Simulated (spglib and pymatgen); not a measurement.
Space group P-6m2 (No. 187); a = 4.3389 Å, b = 4.3389 Å, c = 9.6688 Å, α = 90.00°, β = 90.00°, γ = 120.00°

```json
[
 {"atom": "Sr", "site": "2i", "symmetry": "3m.", "x": "0.6667", "y": "0.3333", "z": "0.2477"},
 {"atom": "Al", "site": "1b", "symmetry": "-6m2", "x": "0.0000", "y": "0.0000", "z": "0.5000"},
 {"atom": "Ga", "site": "1a", "symmetry": "-6m2", "x": "0.0000", "y": "0.0000", "z": "0.0000"},
 {"atom": "Ga", "site": "1d", "symmetry": "-6m2", "x": "0.3333", "y": "0.6667", "z": "0.5000"},
 {"atom": "Ga", "site": "1c", "symmetry": "-6m2", "x": "0.3333", "y": "0.6667", "z": "0.0000"}
]
```

**Question.** Expand the sites to the full conventional cell.

**Answer.** 6 atoms, in fractional coordinates:

| atom | x | y | z |
|---|---|---|---|
| Sr | 0.6667 | 0.3333 | 0.2477 |
| Sr | 0.6667 | 0.3333 | 0.7523 |
| Al | 0.0000 | 0.0000 | 0.5000 |
| Ga | 0.0000 | 0.0000 | 0.0000 |
| Ga | 0.3333 | 0.6667 | 0.5000 |
| Ga | 0.3333 | 0.6667 | 0.0000 |

Structure: Materials Project mp-1218855, relaxed with DFT. By spglib and pymatgen, symprec 0.01 Å.
